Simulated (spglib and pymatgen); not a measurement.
Simulated powder pattern, Cu Kα, λ = 1.54184 Å (kinematic, ideal powder, no thermal factors, no anomalous dispersion; the 14 strongest lines at most, above 1 %, up to 2θ = 90°):

```
2θ (°)  I/Imax (%)
------  ----------
24.61           22
29.49           20
33.95          100
37.74           22
39.99           16
47.05           13
49.45           15
50.46           12
55.22          9.7
56.15           11
68.79           12
70.64           10
71.46          8.5
80.30          8.3
```

### Question
Which structure gives this pattern?
A) Ce(SiNi)2, I4/mmm (No. 139), a = b = 4.0328 Å, c = 9.4510 Å, α = β = γ = 90.00°
B) Ce(NiAs)2, I4/mmm (No. 139), a = b = 4.0143 Å, c = 10.0928 Å, α = β = γ = 90.00°
C) CeNiC2, Amm2 (No. 38), a = 3.8631 Å, b = 4.5090 Å, c = 6.0589 Å, α = β = γ = 90.00°
D) Ce2ZnNi2, Immm (No. 71), a = 4.3802 Å, b = 5.4315 Å, c = 7.8723 Å, α = β = γ = 90.00°

### Answer
C, CeNiC2, Amm2 (No. 38), a = 3.8631 Å, b = 4.5090 Å, c = 6.0589 Å, α = β = γ = 90.00°

Other candidates: Ce(NiAs)2, DFT-relaxed, Materials Project mp-21006; Ce2ZnNi2, DFT-relaxed, Materials Project mp-574021; Ce(SiNi)2, DFT-relaxed, Materials Project mp-4537.

Coordinates from mp-19741 of the Materials Project (computed, not measured). Worked out with spglib and pymatgen to 0.01 Å.
